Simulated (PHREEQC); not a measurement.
Predominance of Cu at 25 °C: total Cu 0.0006 mol/kgw, in an inert sodium salt; pH is set by adding NaOH or an inert acid, and the ionic strength runs from 0.012 to 0.15 mol/kgw over the map. No CO2 enters from the air. The second axis is pe, inside the stability field of water, with full redox equilibrium. The run lets Tenorite, CuMetal, Cuprite precipitate or redissolve, and no other solid.  Each point names the form that holds most of the Cu.

Computed with PHREEQC (ion-association model, wateq4f.dat).

Problem. At pe = 14, how does the predominant form change with pH (grid from 1 to 6, step 1)?

Solution. Cu+2 at pH 1 to 5; Tenorite (solid) at pH 6.

Problem. At pe = -3, how does the predominant form change with pH (grid from 4 to 13, step 1)?

Solution. CuMetal (solid) at pH 4 to 10; Cuprite (solid) at pH 11 to 13.

Phases and species missing from the database can't appear, and slow reactions may keep a real system off this map.
